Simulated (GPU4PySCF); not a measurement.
Hf(Cp)2(Me)2 (C₁₂H₁₆Hf), SMILES [CH3][Hf+2][CH3].c1cc[cH-]c1.c1cc[cH-]c1 (of its parts, which are bonded in the computed structure), neutral, multiplicity 1. Atoms are numbered in the order given.

```xyz
29

Hf     0.1885     0.0642     0.0743
C     -0.6147    -1.3682     2.0302
C     -1.6292    -1.3906     1.0454
C     -2.1768    -0.0841     0.9534
C     -1.4931     0.7397     1.8753
C     -0.5247    -0.0523     2.5337
H      0.0015    -2.2035     2.3262
H     -1.9476    -2.2551     0.4813
H     -2.9831     0.2218     0.3031
H     -1.6610     1.7948     2.0326
H      0.1822     0.2965     3.2724
C     -0.6848    -0.9105    -2.0873
C      0.7218    -0.9990    -2.1862
C      1.2383     0.3152    -2.2504
C      0.1539     1.2182    -2.2040
C     -1.0375     0.4646    -2.0939
H     -1.3720    -1.7419    -2.0313
H      1.3042    -1.9084    -2.1863
H      2.2840     0.5826    -2.2956
H      0.2251     2.2951    -2.2217
H     -2.0397     0.8648    -2.0483
C      0.9634     2.1290     0.5886
H      1.2405     2.1841     1.6478
H      0.2506     2.9419     0.4053
H      1.8595     2.3549    -0.0019
C      2.0619    -1.0928     0.6042
H      1.9779    -2.1788     0.4771
H      2.3316    -0.9168     1.6525
H      2.9051    -0.7661    -0.0153
```

Coordinates come from a r2SCAN-D4/def2-TZVP optimisation. The multiplicity is an assumed one; no other spin state was optimised. The isomer is the one that the SMILES or the coordinates give; other isomers of the formula were not compared. The def2 effective core potentials stand for the cores of Hf; spin–orbit coupling is left out.

Calculation: B3LYP/def2-TZVPD in GPU4PySCF.

Mulliken values depend strongly on the basis, most of all with diffuse functions as here. Atomic charges (e):

| atom | Mulliken |
|---|---|
| Hf1 | 1.74 |
| C2 | -0.41 |
| C3 | -0.33 |
| C4 | -0.36 |
| C5 | -0.45 |
| C6 | -0.35 |
| H7 | 0.30 |
| H8 | 0.36 |
| H9 | 0.33 |
| H10 | 0.27 |
| H11 | 0.33 |
| C12 | -0.36 |
| C13 | -0.45 |
| C14 | -0.34 |
| C15 | -0.41 |
| C16 | -0.33 |
| H17 | 0.33 |
| H18 | 0.27 |
| H19 | 0.32 |
| H20 | 0.29 |
| H21 | 0.36 |
| C22 | -1.37 |
| H23 | 0.25 |
| H24 | 0.29 |
| H25 | 0.28 |
| C26 | -1.37 |
| H27 | 0.29 |
| H28 | 0.28 |
| H29 | 0.25 |
